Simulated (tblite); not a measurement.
C3H8B3O3 (SMILES [CH2]B1OB(C)OB(C)O1), doublet, geometry from GFN2-xTB; GFN1-xTB with ALPB(water) (tblite).

Input for tblite:
```
$ tblite run mol.xyz --method gfn1 --charge 0 --spin 1 --alpb water --json tblite.json --no-restart

# file mol.xyz
17

C     -0.26100714     2.93394612     0.24581872
B     -0.12611304     1.42106687     0.11805873
O     -1.23641794     0.63278972    -0.08469007
B     -1.12369585    -0.72122454    -0.20164572
C     -2.41322364    -1.61752584    -0.44065658
O      0.11617926    -1.29313836    -0.11300950
B      1.23765692    -0.53490907     0.09028206
C      2.66462370    -1.22252707     0.20857732
O      1.10871613     0.81748278     0.20330104
H     -1.21108123     3.43410707     0.18319979
H      0.58713662     3.57583834     0.40503417
H     -2.88036857    -1.37089439    -1.39088603
H     -2.17521075    -2.67612610    -0.44619867
H     -3.15924620    -1.43755258     0.32885779
H      3.44509617    -0.59920385    -0.21720253
H      2.91814164    -1.37899353     1.25484862
H      2.68611502    -2.19227379    -0.27837725
```

Output, abridged:

```
xTB calculator
 | screened Coulomb repulsion
 | Coulomb electrostatics
 |  * isotropic Klopman-Ohno-Mataga-Nishimoto electrostatics
 |  * onsite third-order electrostatics
 | DFT-D3(BJ) dispersion correction
 | Interactions (3)
 | [1] alpb/gbsa reaction field model
 | [2] cds contribution to solvation
 | [3] empirical free energy shift and standard state/solvent correction

halogen bonding energy    0.0000000000000E+00 Eh
repulsion energy          3.0109909246876E-01 Eh
dispersion energy        -6.0253313639505E-03 Eh
interaction energy        1.0755995138268E-03 Eh
number of electrons       4.7000000000000E+01 e
integral cutoff           2.1261634374110E+01 bohr

------------------------------------------------------------
  cycle        total energy    energy error   density error
------------------------------------------------------------
      1     -28.88895892478  -2.9185108E+01   7.0958636E-01
      2     -29.21188736266  -3.2292844E-01   3.8249319E-01
      3     -29.21374273657  -1.8553739E-03   1.3480310E-01
      4     -29.20626621180   7.4765248E-03   8.8532915E-02
      5     -29.22907066481  -2.2804453E-02   1.0626402E-02
      6     -29.22940215498  -3.3149017E-04   4.3796850E-04
      7     -29.22940237617  -2.2118400E-07   1.2599065E-04
      8     -29.22940224849   1.2767570E-07   2.6021989E-04
      9     -29.22940241477  -1.6627634E-07   6.5247691E-05
     10     -29.22940242766  -1.2892325E-08   5.5181341E-06
------------------------------------------------------------

electronic energy        -2.9525551788278E+01 Eh
total energy             -2.9229402427660E+01 Eh

Post processing:
 | Mayer-Wiberg bond orders

[Info] JSON dump of results written to 'tblite.json'
```
